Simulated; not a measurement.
Input file for the program: R-wB97M-V/def2-TZVPPD on PH3 (SMILES P) with ghost functions, monomers drawn apart or pushed together. Files ending in .json are basis or fitting sets from the Basis Set Exchange.

Input for the program:
```yaml
crystal:
  periodic: [false, false, false]
  atoms:
    - {symbol: P, position_ang: [0.11271033, -0.09738755, 0.65611583]}
    - {symbol: H, position_ang: [0.18997398, -1.50760289, 0.67273164]}
    - {symbol: H, position_ang: [-1.29628603, -0.04425188, 0.57333570]}
    - {symbol: H, position_ang: [0.33793871, 0.03680082, -0.73598400]}
basis:
  gaussian:
    orbitals: def2-TZVPPD.json
    ghost_atoms:
      - {symbol: O, position_ang: [-0.76671134, -0.71390460, 4.69939561]}
      - {symbol: C, position_ang: [-0.05883431, 0.04665708, 5.30350068]}
      - {symbol: O, position_ang: [0.81438741, 0.89576111, 4.75851405]}
      - {symbol: H, position_ang: [-0.04201694, 0.13889785, 6.39781709]}
      - {symbol: H, position_ang: [0.77674009, 0.79029909, 3.78114132]}
hamiltonian:
  xc: {name: wB97M-V}
scf: {lower_state_search: off}
```

Task: What total energy does the run end on?

Result: -343.1158 hartree.

Task: How many basis functions does it have, and what does it roughly cost on one machine?

Result: 250 functions; very roughly 7 core-seconds.
